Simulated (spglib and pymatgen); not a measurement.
The cell below is in an arbitrary setting: basis, origin, orientation and order of atoms are not standard.

```
Zr2Al
1.0
    3.16565    -4.24869     0.91634
   -1.63171    -4.99518    -1.74752
    0.64925     2.87510    -4.68832
Al Zr
2 4
Direct
  0.95788   0.16887   0.27933
  0.45788   0.16887   0.27933
  0.55648   0.66887   0.47653
  0.35928   0.36607   0.77933
  0.05648   0.97167   0.77933
  0.85928   0.66887   0.08213
```

### Question
Find the space group, the conventional cell and the occupied Wyckoff positions.

### Answer
Tetragonal, point group 4/mmm, Pearson symbol tI12; the primitive cell holds 6 atoms. Sites, in one of the equivalent choices of origin:

Space group I4/mcm (No. 140); a = b = 6.8469 Å, c = 5.3770 Å, α = β = γ = 90.00°

| atom | site | symmetry | x | y | z |
|---|---|---|---|---|---|
| Zr | 8h | m.2m | 0.1514 | 0.3486 | 0.0000 |
| Al | 4a | 422 | 0.0000 | 0.0000 | 0.2500 |

Structure: Materials Project mp-12773, relaxed with DFT. (spglib and pymatgen; tolerance 0.01 Å.)
